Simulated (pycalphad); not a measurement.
## Phase fractions of Al-2.01Mg-27.84Cu (at.%)

CALPHAD calculation (pycalphad, COST 507 light-alloy database (1999)), 1 atm. These are 1990s assessments: newer ones move some temperatures and phases. Amounts are mole fractions of atoms. Diffusion is slow at the low end, where real alloys seldom reach equilibrium.

| T (K) | LIQUID | ALCU_THETA | FCC_A1 | SPHASE |
|---|---|---|---|---|
| 875 | 1.000 | - | - | - |
| 825 | 0.413 | 0.587 | - | - |
| 775 | - | 0.804 | 0.133 | 0.064 |
| 725 | - | 0.797 | 0.134 | 0.069 |
| 675 | - | 0.791 | 0.137 | 0.072 |
| 625 | - | 0.786 | 0.140 | 0.075 |
| 575 | - | 0.782 | 0.142 | 0.077 |
| 525 | - | 0.779 | 0.143 | 0.078 |
| 475 | - | 0.777 | 0.144 | 0.079 |
| 425 | - | 0.776 | 0.144 | 0.080 |
| 375 | - | 0.775 | 0.145 | 0.080 |

Database names, with the compositions (at.%) that they take in these runs: ALCU_THETA: Al 67 Cu 32; SPHASE: Al 50 Mg 25 Cu 25. FCC_A1 is fcc.
